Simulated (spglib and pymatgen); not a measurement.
**CuNi$_{3}$S$_{8}$ in R-3**

Space group R-3, hexagonal axes (No. 148); a = 8.058 Å, b = 8.058 Å, c = 9.755 Å, α = 90.00°, β = 90.00°, γ = 120.00°

```tsv
atom	site	symmetry	x	y	z
Cu	3a	-3.	0.0000	0.0000	0.0000
Ni	9e	-1	0.0000	0.5000	0.0000
S	6c	3.	0.0000	0.0000	0.3937
S	18f	1	0.2687	0.2435	0.1347
```

**Question.** Describe the stacking of atomic layers parallel to (001) and the surface mesh of an ideal cut.

**Answer.** Surface mesh 8.058 Å × 8.058 Å, angle 120.0°, area 56.23 Å². The stacking repeats (up to a lateral shift) every 3.252 Å. Layers (atoms within 0.1 Å grouped), per mesh:

```csv
layer,height (Å),atoms,gap to next (Å)
1,0.00,S3,0.62
2,0.62,S3,0.73
3,1.35,S,0.59
4,1.94,Cu Ni3,0.59
5,2.53,S,0.73
```

Coordinates from mp-1225702 of the Materials Project (computed, not measured). Analysis: spglib and pymatgen, 0.01 Å.
